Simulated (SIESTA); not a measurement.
SIESTA 5.4.2, DFT, PBE, numerical atomic orbitals DZP, PseudoDojo PBE standard norm-conserving (rewritten from UPF to PSML): As2Se3, long cell, atoms displaced (from the phase in space group 12, mp-1078443) (As8Se12), 20 atoms. Basis and mesh were picked for this test and aren't claimed converged.

```json
{
 "cell": "7.30, 7.30, 19.37 Å; 93.4, 93.4, 29.7°",
 "distance_to_the_nearest_atom": "2.34 to 2.57 Å",
 "task": "scf",
 "k mesh": "4×4×1",
 "PAO.BasisSize": "DZP",
 "PAO.EnergyShift": "0.01 Ry",
 "MeshCutoff": "300 Ry",
 "ElectronicTemperature": "300 K",
 "MaxSCFIterations": "200",
 "SCF.Mixer.Weight": "0.25",
 "SCF.DM.Tolerance": "0.0001",
 "Diag.ParallelOverK": "true",
 "SolutionMethod": "diagon (default)",
 "Diag.Algorithm": "Divide-and-Conquer (default)",
 "SCF.H.Tolerance": "0.001 eV (default)",
 "SCF.Mixer.Variant": "stable (default)",
 "k-points": "11",
 "basis_orbitals": "360",
 "electrons": "312",
 "real_space_mesh": "80×80×320"
}
```

Settings of this run: SCF.Mixer.Method = Pulay, SCF.Mixer.History = 3, SCF.Mix.First = true, SCF.Mix = Hamiltonian; 2 ranks.

| iteration | FreeEng (eV) | dDmax | dHmax (eV) |
|---|---|---|---|
| 1 | -62644.867229 | 0.658659 | 6.434077 |
| 2 | -62649.310372 | 0.156725 | 4.235085 |
| 3 | -62649.783697 | 0.081285 | 3.069235 |
| 4 | -62650.186516 | 0.051427 | 1.471726 |
| 5 | -62650.254309 | 0.025612 | 0.841836 |
| 6 | -62650.281431 | 0.016352 | 0.758322 |
| 7 | -62650.294655 | 0.007905 | 0.508690 |
| 8 | -62650.301744 | 0.008614 | 0.426037 |
| 9 | -62650.306255 | 0.005245 | 0.322056 |
| 10 | -62650.308971 | 0.004160 | 0.246834 |
| 11 | -62650.310012 | 0.002708 | 0.208169 |
| 12 | -62650.310964 | 0.002194 | 0.155531 |
| 13 | -62650.311370 | 0.001788 | 0.126759 |
| 14 | -62650.311753 | 0.001450 | 0.092655 |
| 15 | -62650.311902 | 0.000952 | 0.078168 |
| 16 | -62650.312022 | 0.000753 | 0.059941 |
| 17 | -62650.312075 | 0.000706 | 0.050009 |
| 18 | -62650.312127 | 0.000499 | 0.035948 |
| 19 | -62650.312153 | 0.000374 | 0.029403 |
| 20 | -62650.312169 | 0.000244 | 0.023595 |
| 21 | -62650.312178 | 0.000264 | 0.018437 |
| 22 | -62650.312184 | 0.000188 | 0.014263 |
| 23 | -62650.312189 | 0.000154 | 0.011330 |
| 24 | -62650.312191 | 0.000095 | 0.009246 |
| 25 | -62650.312193 | 0.000107 | 0.007018 |
| 26 | -62650.312194 | 0.000071 | 0.005823 |
| 27 | -62650.312194 | 0.000063 | 0.004470 |
| 28 | -62650.312195 | 0.000034 | 0.003749 |
| 29 | -62650.312195 | 0.000036 | 0.002590 |
| 30 | -62650.312195 | 0.000031 | 0.002345 |
| 31 | -62650.312195 | 0.000024 | 0.001836 |
| 32 | -62650.312195 | 0.000015 | 0.001504 |
| 33 | -62650.312195 | 0.000014 | 0.001078 |
| 34 | -62650.312195 | 0.000013 | 0.000919 |

It converged after 34 SCF iterations.

Problem. The cycle is slow. Which setting should be changed?

Solution. This is not unique; one that fits is SCF.Mixer.History = 20 (14 SCF iterations) or SCF.Mixer.History = 10 (14 SCF iterations) or SCF.Mixer.History = 6 (15 SCF iterations), all else kept. The first change moves the result by: energy equal as printed, forces (largest component) 0.12 meV/Å, pressure under 0.001 GPa. Counts are of single runs.
